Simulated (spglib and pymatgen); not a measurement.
Space group Pmmn, origin choice 1 (No. 59); a = 3.700 Å, b = 10.541 Å, c = 12.124 Å, α = 90.00°, β = 90.00°, γ = 90.00°

| atom | site | symmetry | x | y | z |
|---|---|---|---|---|---|
| Yb | 2b | mm2 | 0.5000 | 0.0000 | 0.4743 |
| Yb | 4e | m.. | 0.5000 | 0.1803 | 0.2057 |
| Co | 2a | mm2 | 0.0000 | 0.0000 | 0.8434 |
| Co | 2a | mm2 | 0.0000 | 0.0000 | 0.2999 |
| Co | 2b | mm2 | 0.5000 | 0.0000 | 0.0134 |
| Co | 4e | m.. | 0.0000 | 0.1674 | 0.0054 |
| Co | 4e | m.. | 0.0000 | 0.2018 | 0.5691 |
| Co | 4e | m.. | 0.0000 | 0.3803 | 0.2906 |
| P | 2a | mm2 | 0.0000 | 0.0000 | 0.1183 |
| P | 2a | mm2 | 0.0000 | 0.0000 | 0.6580 |
| P | 4e | m.. | 0.0000 | 0.1923 | 0.3829 |
| P | 4e | m.. | 0.0000 | 0.3468 | 0.1070 |

### Question
Describe the stacking of atomic layers parallel to (100) and the surface mesh of an ideal cut.

### Answer
Surface mesh 10.541 Å × 12.124 Å, angle 90.0°, area 127.80 Å². The stacking repeats (up to a lateral shift) every 3.700 Å. Layers (atoms within 0.1 Å grouped), per mesh:

```
layer  height (Å)       atoms  gap to next (Å)
-----  ----------  ----------  ---------------
1            0.00  Co9 P6 Yb3             1.85
2            1.85  Co9 P6 Yb3             1.85
```

Coordinates from mp-1203041 of the Materials Project (computed, not measured). (spglib and pymatgen; tolerance 0.01 Å.)
